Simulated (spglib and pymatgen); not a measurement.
Simulated powder pattern, Fe Kα, λ = 1.93735 Å (kinematic, ideal powder, no thermal factors, no anomalous dispersion; the 14 strongest lines at most, above 1 %, up to 2θ = 90°):

```tsv
2θ (°)	I/Imax (%)
19.35	56
30.21	25
32.75	18
35.89	15
36.13	86
38.32	100
39.29	20
42.60	31
44.35	21
52.04	28
59.99	18
65.61	20
70.58	18
75.91	26
```

Question: Pick the candidate that matches the pattern.
(A) Mn(CoO3)2, C2/m (No. 12), a = 12.5702 Å, b = 2.8802 Å, c = 5.7715 Å, α = γ = 90.00°, β = 104.06°
(B) Ti3(BiO3)4, Aea2 (No. 41), a = 5.4212 Å, b = 32.9663 Å, c = 5.4646 Å, α = β = γ = 90.00°
(C) Mn2BiO5, Pbam (No. 55), a = 7.5042 Å, b = 8.5581 Å, c = 5.7629 Å, α = β = γ = 90.00°
(D) MnBiO3, P2₁/c (No. 14), a = 9.8166 Å, b = 5.5782 Å, c = 10.0222 Å, α = γ = 90.00°, β = 111.39°

Answer: C, Mn2BiO5, Pbam (No. 55), a = 7.5042 Å, b = 8.5581 Å, c = 5.7629 Å, α = β = γ = 90.00°

Other candidates: MnBiO3, DFT-relaxed, Materials Project mp-1194603; Mn(CoO3)2, DFT-relaxed, Materials Project mp-763057; Ti3(BiO3)4, DFT-relaxed, Materials Project mp-23427.

Coordinates from mp-504697 of the Materials Project (computed, not measured). Analysis: spglib and pymatgen, 0.01 Å.
